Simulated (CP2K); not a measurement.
Troubleshooting CP2K: a failed run on TiO2 (R-3m, 3 atoms in the cell). The aim is a self-consistent single point with DFT LDA (Pade form), GPW, DZVP-MOLOPT-SR-GTH basis, GTH-PADE potentials (GTH_POTENTIALS).

Cell that was meant: a = 5.1686 Å, b = 5.1686 Å, c = 5.1686 Å, α = 33.71°, β = 33.71°, γ = 33.71°.

Part of the input:

```
    &END COORD
    &KIND Ti
      BASIS_SET DZVP-MOLOPT-SR-GTH-q12
      POTENTIAL GTH_PADE-q12
    &END KIND
    &KIND O
      BASIS_SET DZVP-MOLOPT-SR-GTH-q6
```

Log, with long lists cut:

```
 GLOBAL| Method name                                                        CP2K
 GLOBAL| Project name                                                       bulk
 GLOBAL| Run type                                                   ENERGY_FORCE

 CELL| Volume [angstrom^3]:                                            37.886819
 CELL| Vector a [angstrom]:       5.169     0.000     0.000   |a| =     5.168555
 CELL| Vector b [angstrom]:       4.300     2.868     0.000   |b| =     5.168554
 CELL| Vector c [angstrom]:       4.300     1.303     2.556   |c| =     5.168555
 CELL| Angle (b,c), alpha [degree]:                                    33.708243
 CELL| Angle (a,c), beta  [degree]:                                    33.708238
 CELL| Angle (a,b), gamma [degree]:                                    33.708254
 CELL| Numerically orthorhombic:                                              NO
 CELL| Periodicity                                                           XYZ

 *******************************************************************************
 *   ___                                                                       *
 *  /   \                                                                      *
 * [ABORT]                                                                     *
 *  \___/     An invalid potential type <GTH_PADE-q12> was specified for the   *
 *    |                               atomic kind <Ti                          *
 *  O/|                                                                        *
 * /| |                                                                        *
 * / \                                                    qs_kind_types.F:2685 *
 *******************************************************************************

 ===== Routine Calling Stack =====

            3 read_qs_kind
            2 create_qs_kind_set
            1 CP2K
Abort(1) on node 0 (rank 0 in comm 0): application called MPI_Abort(MPI_COMM_WORLD, 1) - process 0
```

From the messages shown, name the fault and mend the input.

The fault is a basis or potential name that is not in the library file. The name must match an entry for that element. To fix it, correct the name. The program stopped before any SCF iteration.

The sound input it was made from differs as follows (other fixes are possible):
```diff
-      POTENTIAL GTH_PADE-q12
+      POTENTIAL GTH-PADE-q12
```

With that input, the run converged in 16 iterations: free energy E − TS -2460.0904 eV; top of the valence band (on the code's own zero) 3.68 eV; gap on the k-point mesh 2.39 eV; pressure -11.54 GPa; largest force (vector length) 0.767 eV/Å (DFT LDA (Pade form), GPW, DZVP-MOLOPT-SR-GTH basis, GTH-PADE potentials (GTH_POTENTIALS)).

On the sound input: the starting cell comes from a database of computed structures (which also holds hypothetical and non-ambient phases and stackings), without a prior relaxation at this level. Values carry the incompleteness of an atom-centred basis. With a pressure of about -12 GPa the cell is away from its equilibrium volume at this level.
